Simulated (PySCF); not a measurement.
Gas-phase reaction: CH₃SiH + 2 SiH₃Cl + C₃H₃ (propargyl) → 2 (CH₃)₂Si + SiHCl₂

Method: PySCF energies plus ideal-gas RRHO corrections (1 bar). † marks an energy on the PBE0/def2-TZVP geometry and frequencies; other levels use their own. 6-31G* has spherical d functions here. Open shells (unrestricted): C₃H₃ (propargyl) (multiplicity 2), SiHCl₂ (multiplicity 2); the rest are closed-shell singlets. B3LYP is the form with VWN-RPA correlation. No R ln 2 is added for the mirror-image form of (CH₃)₂Si. CH₃SiH, (CH₃)₂Si, SiHCl₂: computed as isolated molecules; such fragments, hydroxides, amides, oligomers or adducts are transient or little studied in the gas. The harmonic model lacks anharmonicity and excited electronic states, which grow with temperature; levels with a mode under 35 cm⁻¹ are left out. Internal rotation in CH₃SiH, (CH₃)₂Si is treated as a harmonic vibration of one conformer, which makes the entropy rough.

ΔH° and ΔS° at 298 K: B3LYP/6-31G* -131 kJ, -120 J/K; B3LYP/def2-TZVP† -110 kJ, -126 J/K; BLYP/def2-TZVP† -100 kJ, -126 J/K.

Q: With the heat capacities included, give log10 K (1 bar) at 500, 1000, 1200, 1400, 1600 K from B3LYP/6-31G*, B3LYP/def2-TZVP†, BLYP/def2-TZVP†.

A: 
```csv
T (K),B3LYP/6-31G*,B3LYP/def2-TZVP†,BLYP/def2-TZVP†
500,7.4,4.9,3.9
1000,0.5,-0.8,-1.3
1200,-0.6,-1.8,-2.2
1400,-1.4,-2.4,-2.8
1600,-2.0,-2.9,-3.3
```
